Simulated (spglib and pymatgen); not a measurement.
# SrHN structure problem

```
CELL_PARAMETERS angstrom
      7.54225     0.00000     0.00000
      0.00000     3.95268     0.00000
      0.00000     0.00000     5.59960
ATOMIC_POSITIONS crystal
  Sr 0.35283 0.75000 0.19279
  Sr 0.64717 0.25000 0.80721
  Sr 0.14717 0.25000 0.69279
  Sr 0.85283 0.75000 0.30721
  H  0.01801 0.25000 0.10941
  H  0.98199 0.75000 0.89059
  H  0.48199 0.75000 0.60941
  H  0.51801 0.25000 0.39059
  N  0.11664 0.25000 0.23703
  N  0.88336 0.75000 0.76297
  N  0.38336 0.75000 0.73703
  N  0.61664 0.25000 0.26297
```

Question: Compute the reciprocal basis b1, b2, b3 (a_i·b_j = 2π δ_ij).

Answer: rows in 1/Å:
```
0.8331  0.0000  0.0000
0.0000  1.5896  0.0000
0.0000  0.0000  1.1221
```

Zone volume 1.486 Å⁻³.

Question: Reduce the Γ-centred 5×8×6 Monkhorst–Pack mesh by symmetry and time reversal: how many points are left?

Answer: 60 of 240.

Structure: Materials Project mp-1187172, relaxed with DFT. (spglib and pymatgen; tolerance 0.01 Å.)
